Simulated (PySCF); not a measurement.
Gas-phase reaction: B + F + H₂ ⇌ BH₂F

Computed with PySCF (xtb for GFN2) and rigid-rotor harmonic-oscillator thermochemistry at 1 bar. † marks an energy on the PBE0/def2-TZVP geometry and frequencies; other levels use their own. MP2 and CCSD(T) freeze the core. 6-31G* has spherical d functions here. Open shells (unrestricted): B (multiplicity 2, electronic degeneracy 6), F (multiplicity 2, electronic degeneracy 6); the rest are closed-shell singlets. GFN2 has no spin-polarisation term. Spin-orbit splitting is ignored; it lowers the true energy and changes the entropy of B, F. BH₂F: computed as isolated molecules; such fragments, hydroxides, amides, oligomers or adducts are transient or little studied in the gas. MP2 isn't extrapolated to the basis-set limit; its ΔH°(298 K) is -983.2 kJ in def2-SVP and -988.7 kJ in def2-TZVPP. CCSD(T) isn't extrapolated to the basis-set limit; its ΔH°(298 K) is -931.0 kJ in def2-SVP and -934.4 kJ in def2-TZVPP. The harmonic model lacks anharmonicity and excited electronic states, which grow with temperature; levels with a mode under 35 cm⁻¹ are left out.

```json
[
 {"level": "CCSD(T)/def2-SVP†", "ΔE electronic, kJ": "-953", "ΔH°(298 K), kJ": "-931", "ΔS°(298 K), J/K": "-222", "ΔG°(800 K), kJ": "-746"},
 {"level": "GFN2-xTB", "ΔE electronic, kJ": "-1235", "ΔH°(298 K), kJ": "-1211", "ΔS°(298 K), J/K": "-222", "ΔG°(800 K), kJ": "-1027"},
 {"level": "HF/6-31G*", "ΔE electronic, kJ": "-808", "ΔH°(298 K), kJ": "-783", "ΔS°(298 K), J/K": "-222", "ΔG°(800 K), kJ": "-598"},
 {"level": "M06-2X/def2-TZVP†", "ΔE electronic, kJ": "-998", "ΔH°(298 K), kJ": "-976", "ΔS°(298 K), J/K": "-222", "ΔG°(800 K), kJ": "-791"},
 {"level": "MP2/def2-SVP†", "ΔE electronic, kJ": "-1005", "ΔH°(298 K), kJ": "-983", "ΔS°(298 K), J/K": "-222", "ΔG°(800 K), kJ": "-798"},
 {"level": "MP2/def2-TZVPP†", "ΔE electronic, kJ": "-1011", "ΔH°(298 K), kJ": "-989", "ΔS°(298 K), J/K": "-222", "ΔG°(800 K), kJ": "-804"},
 {"level": "PBE/def2-SVP", "ΔE electronic, kJ": "-1041", "ΔH°(298 K), kJ": "-1020", "ΔS°(298 K), J/K": "-222", "ΔG°(800 K), kJ": "-835"},
 {"level": "PBE/def2-TZVP†", "ΔE electronic, kJ": "-1014", "ΔH°(298 K), kJ": "-992", "ΔS°(298 K), J/K": "-222", "ΔG°(800 K), kJ": "-807"},
 {"level": "PBE0/def2-QZVP†", "ΔE electronic, kJ": "-993", "ΔH°(298 K), kJ": "-971", "ΔS°(298 K), J/K": "-222", "ΔG°(800 K), kJ": "-786"},
 {"level": "PBE0/def2-TZVP", "ΔE electronic, kJ": "-992", "ΔH°(298 K), kJ": "-970", "ΔS°(298 K), J/K": "-222", "ΔG°(800 K), kJ": "-785"},
 {"level": "ωB97M-V/def2-TZVP†", "ΔE electronic, kJ": "-992", "ΔH°(298 K), kJ": "-970", "ΔS°(298 K), J/K": "-222", "ΔG°(800 K), kJ": "-785"}
]
```
ΔH° is lowest at GFN2-xTB and highest at HF/6-31G*. No reference value is set beside these.
